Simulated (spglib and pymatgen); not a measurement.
# NaErGeO4 in Pnma

Space group Pnma (No. 62); a = 11.3087 Å, b = 6.3677 Å, c = 5.2355 Å, α = β = γ = 90.00°

```json
[
 {"atom": "Na", "site": "4b", "symmetry": "-1", "x": "0.0000", "y": "0.0000", "z": "0.5000"},
 {"atom": "Er", "site": "4c", "symmetry": ".m.", "x": "0.2232", "y": "0.7500", "z": "0.0050"},
 {"atom": "Ge", "site": "4c", "symmetry": ".m.", "x": "0.0969", "y": "0.2500", "z": "0.9461"},
 {"atom": "O", "site": "8d", "symmetry": "1", "x": "0.1743", "y": "0.0403", "z": "0.7912"},
 {"atom": "O", "site": "4c", "symmetry": ".m.", "x": "0.0470", "y": "0.7500", "z": "0.1755"},
 {"atom": "O", "site": "4c", "symmetry": ".m.", "x": "0.1100", "y": "0.2500", "z": "0.2752"}
]
```

The cell is strained by -2 % along [100]; perpendicular directions and fractional coordinates are kept.

Give the symmetry of the changed crystal and its independent sites.

Orthorhombic, point group mmm (order 8, from 8), Pearson symbol oP28. Sites in one of the equivalent settings:

Space group Pnma (No. 62); a = 11.0825 Å, b = 6.3677 Å, c = 5.2355 Å, α = 90.00°, β = 90.00°, γ = 90.00°

| atom | site | symmetry | x | y | z |
|---|---|---|---|---|---|
| Na | 4b | -1 | 0.0000 | 0.0000 | 0.5000 |
| Er | 4c | .m. | 0.2232 | 0.7500 | 0.0050 |
| Ge | 4c | .m. | 0.0969 | 0.2500 | 0.9461 |
| O | 8d | 1 | 0.1743 | 0.0403 | 0.7912 |
| O | 4c | .m. | 0.0470 | 0.7500 | 0.1755 |
| O | 4c | .m. | 0.1100 | 0.2500 | 0.2752 |

Structure: Materials Project mp-17487, relaxed with DFT. Analysis: spglib and pymatgen, 0.01 Å.
